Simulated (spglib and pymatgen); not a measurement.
Space group Pbcn (No. 60); a = 4.3907 Å, b = 5.6229 Å, c = 4.8725 Å, α = 90.00°, β = 90.00°, γ = 90.00°

```csv
atom,site,symmetry,x,y,z
Mn,8d,1,0.2545,0.3765,0.4176
N,4c,.2.,0.0000,0.6278,0.2500
```

Decompose the zone-centre vibrations into irreducible representations and say which are IR or Raman active.

Point group mmm, 12 atoms in the primitive cell, 36 modes. Γ = 4Ag + 5B1g + 4B2g + 5B3g + 4Au + 5B1u + 4B2u + 5B3u. Acoustic: B1u + B2u + B3u. IR active: 4B1u + 3B2u + 4B3u. Raman active: 4Ag + 5B1g + 4B2g + 5B3g. Silent: 4Au. (Labels as in phonopy's character tables, standard setting.)

Structure: Materials Project mp-9981, relaxed with DFT. Analysis: spglib and pymatgen, 0.01 Å.
